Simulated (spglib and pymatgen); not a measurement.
Space group Fm-3m (No. 225); a = b = c = 6.108 Å, α = β = γ = 90.00°

```csv
atom,site,symmetry,x,y,z
Ga,8c,-43m,0.2500,0.2500,0.2500
Au,4a,m-3m,0.0000,0.0000,0.0000
```

Expand the sites to the full conventional cell.

12 atoms, in fractional coordinates:

| atom | x | y | z |
|---|---|---|---|
| Ga | 0.2500 | 0.2500 | 0.2500 |
| Ga | 0.2500 | 0.2500 | 0.7500 |
| Ga | 0.2500 | 0.7500 | 0.2500 |
| Ga | 0.2500 | 0.7500 | 0.7500 |
| Ga | 0.7500 | 0.2500 | 0.2500 |
| Ga | 0.7500 | 0.2500 | 0.7500 |
| Ga | 0.7500 | 0.7500 | 0.2500 |
| Ga | 0.7500 | 0.7500 | 0.7500 |
| Au | 0.0000 | 0.0000 | 0.0000 |
| Au | 0.0000 | 0.5000 | 0.5000 |
| Au | 0.5000 | 0.0000 | 0.5000 |
| Au | 0.5000 | 0.5000 | 0.0000 |

Structure: Materials Project mp-2776, relaxed with DFT. By spglib and pymatgen, symprec 0.01 Å.
